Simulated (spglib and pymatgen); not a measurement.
Space group Pm-3m (No. 221); a = b = c = 5.073 Å, α = β = γ = 90.00°

```tsv
atom	site	symmetry	x	y	z
La	3c	4/mm.m	0.0000	0.5000	0.5000
Pb	1a	m-3m	0.0000	0.0000	0.0000
```

Task: Expand the sites to the full conventional cell.

Result: 4 atoms, in fractional coordinates:

| atom | x | y | z |
|---|---|---|---|
| La | 0.0000 | 0.5000 | 0.5000 |
| La | 0.5000 | 0.0000 | 0.5000 |
| La | 0.5000 | 0.5000 | 0.0000 |
| Pb | 0.0000 | 0.0000 | 0.0000 |

Coordinates from mp-867883 of the Materials Project (computed, not measured). By spglib and pymatgen, symprec 0.01 Å.
